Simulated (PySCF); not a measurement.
Gas-phase reaction: 3 SiH₂Cl → SiHCl + SiH₂Cl₂ + SiH₃

Method: PySCF energies plus ideal-gas RRHO corrections (1 bar). † marks an energy on the PBE0/def2-TZVP geometry and frequencies; other levels use their own. CCSD(T) freezes the core. 6-31G* has spherical d functions here. Open shells (unrestricted): SiH₂Cl (multiplicity 2), SiH₃ (multiplicity 2); the rest are closed-shell singlets. B3LYP is the form with VWN-RPA correlation. SiH₂Cl, SiHCl: computed as isolated molecules; such fragments, hydroxides, amides, oligomers or adducts are transient or little studied in the gas. CCSD(T) isn't extrapolated to the basis-set limit.

B3LYP/def2-TZVP† gives ΔH°(298 K) = -127 kJ.

Task: What do CCSD(T)/def2-TZVPP†, LDA/def2-TZVP†, B3LYP/6-31G* give?

Result: CCSD(T)/def2-TZVPP†: -143 kJ; LDA/def2-TZVP†: -131 kJ; B3LYP/6-31G*: -127 kJ. For scale, ΔH°(298 K) is -127 kJ at this level, -155 kJ at ωB97M-V/def2-TZVP†, and runs from -160 to -69 kJ over the 20 levels computed.
